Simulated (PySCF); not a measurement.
Gas-phase reaction: SiH2Cl → Si + H + HCl

Energies from PySCF, thermal terms from the rigid-rotor harmonic-oscillator model, ideal gas at 1 bar. † marks an energy on the PBE0/def2-TZVP geometry and frequencies; other levels use their own. MP2 and CCSD(T) freeze the core. 6-31G* has spherical d functions here. Open shells (unrestricted): SiH2Cl (multiplicity 2), Si (multiplicity 3), H (multiplicity 2); the rest are closed-shell singlets. Spin-orbit splitting is ignored; it lowers the true energy and changes the entropy of Si. B3LYP is the form with VWN-RPA correlation. SiH2Cl: computed as isolated molecules; such fragments, hydroxides, amides, oligomers or adducts are transient or little studied in the gas. MP2 isn't extrapolated to the basis-set limit. CCSD(T) isn't extrapolated to the basis-set limit.

```csv
level,"ΔH°(298 K), kJ"
B3LYP/6-31G*,545
B3LYP/def2-TZVP†,551
BLYP/def2-TZVP†,540
CCSD(T)/def2-TZVPP†,[?]
HF/def2-TZVP†,449
M06-2X/def2-TZVP†,[?]
MP2/def2-TZVPP†,538
PBE/def2-SVP,[?]
PBE0/def2-QZVP†,[?]
PBE0/def2-SVP†,546
ωB97M-V/def2-TZVP†,556
```

Task: Complete the blanks.

Result: 
- CCSD(T)/def2-TZVPP†, ΔH°(298 K), kJ: 532
- M06-2X/def2-TZVP†, ΔH°(298 K), kJ: 566
- PBE/def2-SVP, ΔH°(298 K), kJ: 550
- PBE0/def2-QZVP†, ΔH°(298 K), kJ: 553
